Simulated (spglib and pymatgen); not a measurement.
Sc(AlC)$_{3}$: a form to analyse

Sc(AlC)₃: hexagonal, a = 3.3452 Å, b = 3.3452 Å, c = 16.7226 Å, α = 90.00°, β = 90.00°, γ = 120.00°.

**Question.** Give the spacings of the planes (0 1 -1) and (-1 3 -1) and the angle between them.

**Answer.** d(0 1 -1) = 2.854 Å, d(-1 3 -1) = 1.093 Å, angle between normals 19.9°; both lie in the zone [211].

**Question.** Give the spacings of the planes (201) and (100) and the angle between them.

**Answer.** d(201) = 1.443 Å, d(100) = 2.897 Å, angle between normals 5.0°; both lie in the zone [010].

**Question.** Give the spacings of the planes (3 -2 2) and (302) and the angle between them.

**Answer.** d(3 -2 2) = 1.086 Å, d(302) = 0.959 Å, angle between normals 40.6°; both lie in the zone [-2 0 3].

The structure is the DFT-relaxed one (GGA, GGA+U or r2SCAN) of Materials Project entry mp-4798. Worked out with spglib and pymatgen to 0.01 Å.
